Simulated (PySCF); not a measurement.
Gas-phase reaction: Ge(CH₃)₄ + 2 H = CH₃GeH₃ + C₃H₈

Computed with PySCF and rigid-rotor harmonic-oscillator thermochemistry at 1 bar. † marks an energy on the PBE0/def2-TZVP geometry and frequencies; other levels use their own. MP2 and CCSD(T) freeze the core. 6-31G* has spherical d functions here. Open shells (unrestricted): H (multiplicity 2); the rest are closed-shell singlets. Ge: all electrons, no relativistic terms. MP2 isn't extrapolated to the basis-set limit; its ΔH°(298 K) is -370.7 kJ in def2-SVP and -347.2 kJ in def2-TZVPP. CCSD(T) isn't extrapolated to the basis-set limit. The harmonic model lacks anharmonicity and excited electronic states, which grow with temperature; levels with a mode under 35 cm⁻¹ are left out. Internal rotation in Ge(CH₃)₄, CH₃GeH₃, C₃H₈ is treated as a harmonic vibration of one conformer, which makes the entropy rough.

ΔH° and ΔS° at 298 K: CCSD(T)/def2-SVP† -406 kJ, -70 J/K; HF/6-31G* -334 kJ, -66 J/K; M06-2X/def2-TZVP† -373 kJ, -70 J/K; MP2/def2-TZVPP† -347 kJ, -70 J/K.

Problem. With the heat capacities included, give log10 K (1 bar) at 500, 600, 1000, 1400, 1600 K from CCSD(T)/def2-SVP†, HF/6-31G*, M06-2X/def2-TZVP†, MP2/def2-TZVPP†.

Solution. 
```tsv
T (K)	CCSD(T)/def2-SVP†	HF/6-31G*	M06-2X/def2-TZVP†	MP2/def2-TZVPP†
500	38.5	31.1	35.1	32.3
600	31.2	25.1	28.4	26.1
1000	16.4	12.8	14.7	13.3
1400	9.9	7.3	8.7	7.7
1600	7.9	5.6	6.8	5.9
```
